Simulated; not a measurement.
This concerns the energy of the reaction as written. Reaction: 2 Ti (hcp) + 1/2 F2 (gas) + 1/2 O2 (gas) + 1/2 N2 (gas) → cell A. The sign is products less reactants.

Cell A: a stack of composition Ti2NOF on the in-plane vectors of Ti (hcp, P6₃/mmc) (0001), but not a cut of that crystal, 5 atoms, hexagonal cell of 2.94 Å (7.5 Å²), symmetry P3m1 within 0.02 Å, 4.7 Å thick under 16 Å of vacuum, so it may be strained; planes from bottom to top: F | Ti | N | Ti | O, its two faces unlike (dipole correction applied); foreign atoms: F bound to 3 Ti at 2.14 Å; N bound to 6 Ti at 2.05–2.12 Å; O bound to 3 Ti at 1.96 Å; a model cell; partly filled levels (a metallic host or states in the gap) with PBE; spin state with PBE: run without spin, k-point mesh 17×17×1.
```
CELL_PARAMETERS angstrom
      2.93958     0.00000     0.00000
     -1.46979     2.54575     0.00000
      0.00000     0.00000    20.29428
ATOMIC_POSITIONS crystal
  F  0.00000 0.00000 0.38391
  Ti 0.33333 0.66667 0.44779
  N  0.66667 0.33333 0.50446
  Ti 0.00000 0.00000 0.56726
  O  0.33333 0.66667 0.61525
```

Reference: Ti (hcp, P6₃/mmc), 2 atoms in the cell, the relaxed perfect crystal repeated, atoms not moved again; spin state with PBE: run without spin, k-point mesh 17×17×10 on the run's own vectors.

Reference: an isolated F2 molecule (singlet) in a box of 11 × 11 × 13 Å.

Reference: an isolated O2 molecule (triplet) in a box of 11 × 11 × 13 Å.

Reference: an isolated N2 molecule (singlet) in a box of 11 × 11 × 13 Å.

All numbers come from an electronic-structure code, plane waves with PAW, its PAW set soft_1, cutoff 420 eV. The structures are at rest with PBE, within the held lattices. Neutral cells; Fermi-Dirac smearing of at most 0.10 eV in the solids, energies taken to zero width. A dispersion term (D3(BJ), or D4 for r2SCAN) was computed beside these levels and is taken off wherever the name lacks it. Space groups of crystals are read within 0.01 Å. Nuclei at rest; no vibrational terms. No structure search was made; lower ones may exist. No correction for cell size. Cell A has symmetry P3m1 within 0.02 Å and got no random move, so less symmetric positions, which may lie lower, weren't tried.

Question: Predict the value from PBE.

Answer: -12.01 eV, for 2 Ti (hcp) + 1/2 F2 (gas) + 1/2 O2 (gas) + 1/2 N2 (gas) → cell A.
